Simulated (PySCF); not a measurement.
Gas-phase reaction: i-Si4H10 ⇌ 2 SiH2 + Si2H6

Method: PySCF energies plus ideal-gas RRHO corrections (1 bar). † marks an energy on the PBE0/def2-TZVP geometry and frequencies; other levels use their own. MP2 and CCSD(T) freeze the core. 6-31G* has spherical d functions here. All species are closed-shell singlets. B3LYP is the form with VWN-RPA correlation. MP2 isn't extrapolated to the basis-set limit. CCSD(T) isn't extrapolated to the basis-set limit.

| level | ΔH°(298 K), kJ |
|---|---|
| B3LYP/6-31G* | ___ |
| CCSD(T)/def2-SVP† | 439 |
| HF/def2-TZVP† | ___ |
| M06-2X/def2-TZVP† | ___ |
| MP2/def2-SVP† | 476 |
| PBE/def2-TZVP† | ___ |
| PBE0/def2-SVP† | 498 |
| LDA/def2-TZVP† | 545 |
| ωB97X-V/def2-TZVP† | 490 |

Question: What belongs in the gaps?

Answer: 
- B3LYP/6-31G*, ΔH°(298 K), kJ: 436
- HF/def2-TZVP†, ΔH°(298 K), kJ: 410
- M06-2X/def2-TZVP†, ΔH°(298 K), kJ: 457
- PBE/def2-TZVP†, ΔH°(298 K), kJ: 482
